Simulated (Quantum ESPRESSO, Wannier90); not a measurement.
## Tight-binding from DFT: Fe3Ge (Cu3Au type)

```xyz
4
Lattice="3.6605 0.0000 0.0000 0.0000 3.6605 0.0000 0.0000 0.0000 3.6605" Properties=species:S:1:pos:R:3 pbc="T T T"
Fe     0.0000     1.8302     1.8302
Fe     1.8302     0.0000     1.8302
Fe     1.8302     1.8302     0.0000
Ge     0.0000     0.0000     0.0000
```
Starting moments (μB, in the order of the record's atoms Fe Fe Fe Ge): 4.0 4.0 4.0 0.0.

Cell from Materials Project (mp-20344), symmetrised, no further relaxation. Not found in the COD (Crystallography Open Database) copy used, which has the formula in other groups; not checked further. Computed values, not measurements, from PBE: Quantum ESPRESSO (norm-conserving PseudoDojo potentials, cutoff 72 Ry, spinors with spin-orbit coupling, ferromagnetic start along z) on a Γ-centred 4×4×4 mesh, then Wannier90. Density: 12×12×12 mesh, cold smearing 0.01 Ry. Only the ferromagnetic state was computed; other magnetic orders were not tried.

A tight-binding model is made by disentanglement and projection with no localisation steps (num_iter = 0), so the 62 orbitals stay atom-like: hydrogen-like Fe: s;p;d; Ge: s;p, axes along x, y, z; frozen window up to 3.00 eV relative to the Fermi level. It follows pw.x to 16 meV rms for states up to 1.0 eV relative to the Fermi level. Matrix elements depend on this choice of orbitals and windows.

The 45 largest hoppings ⟨m,0|H|n,R⟩ between different sites (one of each Hermitian pair; signs follow the real orbitals' lobes; the list may end inside a set of equal values):

| m | n | R | distance of the centres (Å) | t (eV) | Im t (eV) |
|---|---|---|---|---|---|
| Fe3 px↑ | Fe1 pz↑ | 0 0 0 | 2.59 | -2.013 | 0.000 |
| Fe3 py↑ | Fe2 pz↑ | 0 0 0 | 2.59 | -2.013 | 0.000 |
| Fe1 pz↑ | Fe3 px↑ | 0 0 1 | 2.59 | 2.013 | 0.000 |
| Fe2 pz↑ | Fe3 py↑ | 0 0 1 | 2.59 | 2.013 | 0.000 |
| Fe3 py↑ | Fe2 pz↑ | 0 1 -1 | 2.59 | -2.013 | 0.000 |
| Fe3 py↑ | Fe2 pz↑ | 0 1 0 | 2.59 | 2.013 | 0.000 |
| Fe3 px↑ | Fe1 pz↑ | 1 0 -1 | 2.59 | -2.013 | 0.000 |
| Fe3 px↑ | Fe1 pz↑ | 1 0 0 | 2.59 | 2.013 | 0.000 |
| Fe2 px↑ | Fe1 py↑ | 0 0 0 | 2.59 | -2.013 | 0.001 |
| Fe1 py↑ | Fe2 px↑ | 0 1 0 | 2.59 | 2.013 | -0.001 |
| Fe2 px↑ | Fe1 py↑ | 1 -1 0 | 2.59 | -2.013 | 0.001 |
| Fe2 px↑ | Fe1 py↑ | 1 0 0 | 2.59 | 2.013 | 0.001 |
| Fe2 px↓ | Fe1 py↓ | 0 0 0 | 2.59 | -1.991 | -0.002 |
| Fe1 py↓ | Fe2 px↓ | 0 1 0 | 2.59 | 1.991 | 0.002 |
| Fe2 px↓ | Fe1 py↓ | 1 -1 0 | 2.59 | -1.991 | -0.002 |
| Fe2 px↓ | Fe1 py↓ | 1 0 0 | 2.59 | 1.991 | -0.002 |
| Fe3 px↓ | Fe1 pz↓ | 0 0 0 | 2.59 | -1.990 | 0.000 |
| Fe3 py↓ | Fe2 pz↓ | 0 0 0 | 2.59 | -1.990 | 0.000 |
| Fe1 pz↓ | Fe3 px↓ | 0 0 1 | 2.59 | 1.990 | 0.000 |
| Fe2 pz↓ | Fe3 py↓ | 0 0 1 | 2.59 | 1.990 | 0.000 |
| Fe3 py↓ | Fe2 pz↓ | 0 1 -1 | 2.59 | -1.990 | 0.000 |
| Fe3 py↓ | Fe2 pz↓ | 0 1 0 | 2.59 | 1.990 | 0.000 |
| Fe3 px↓ | Fe1 pz↓ | 1 0 -1 | 2.59 | -1.990 | 0.000 |
| Fe3 px↓ | Fe1 pz↓ | 1 0 0 | 2.59 | 1.990 | 0.000 |
| Fe2 py↓ | Fe1 px↓ | 0 0 0 | 2.59 | -1.927 | 0.015 |
| Fe1 px↓ | Fe2 py↓ | 0 1 0 | 2.59 | 1.927 | -0.015 |
| Fe2 py↓ | Fe1 px↓ | 1 -1 0 | 2.59 | -1.927 | 0.015 |
| Fe2 py↓ | Fe1 px↓ | 1 0 0 | 2.59 | 1.927 | 0.015 |
| Fe3 pz↓ | Fe2 py↓ | 0 1 0 | 2.59 | 1.926 | 0.000 |
| Fe3 pz↓ | Fe1 px↓ | 0 0 0 | 2.59 | -1.926 | 0.000 |
| Fe3 pz↓ | Fe2 py↓ | 0 0 0 | 2.59 | -1.926 | 0.000 |
| Fe1 px↓ | Fe3 pz↓ | 0 0 1 | 2.59 | 1.926 | 0.000 |
| Fe2 py↓ | Fe3 pz↓ | 0 0 1 | 2.59 | 1.926 | 0.000 |
| Fe3 pz↓ | Fe2 py↓ | 0 1 -1 | 2.59 | -1.926 | 0.000 |
| Fe3 pz↓ | Fe1 px↓ | 1 0 -1 | 2.59 | -1.926 | 0.000 |
| Fe3 pz↓ | Fe1 px↓ | 1 0 0 | 2.59 | 1.926 | 0.000 |
| Fe2 py↑ | Fe1 px↑ | 0 0 0 | 2.59 | -1.904 | -0.004 |
| Fe1 px↑ | Fe2 py↑ | 0 1 0 | 2.59 | 1.904 | 0.004 |
| Fe2 py↑ | Fe1 px↑ | 1 -1 0 | 2.59 | -1.904 | -0.004 |
| Fe2 py↑ | Fe1 px↑ | 1 0 0 | 2.59 | 1.904 | -0.004 |
| Fe3 pz↑ | Fe1 px↑ | 0 0 0 | 2.59 | -1.904 | 0.000 |
| Fe3 pz↑ | Fe2 py↑ | 0 0 0 | 2.59 | -1.904 | 0.000 |
| Fe1 px↑ | Fe3 pz↑ | 0 0 1 | 2.59 | 1.904 | 0.000 |
| Fe2 py↑ | Fe3 pz↑ | 0 0 1 | 2.59 | 1.904 | 0.000 |
| Fe3 pz↑ | Fe2 py↑ | 0 1 -1 | 2.59 | -1.904 | 0.000 |
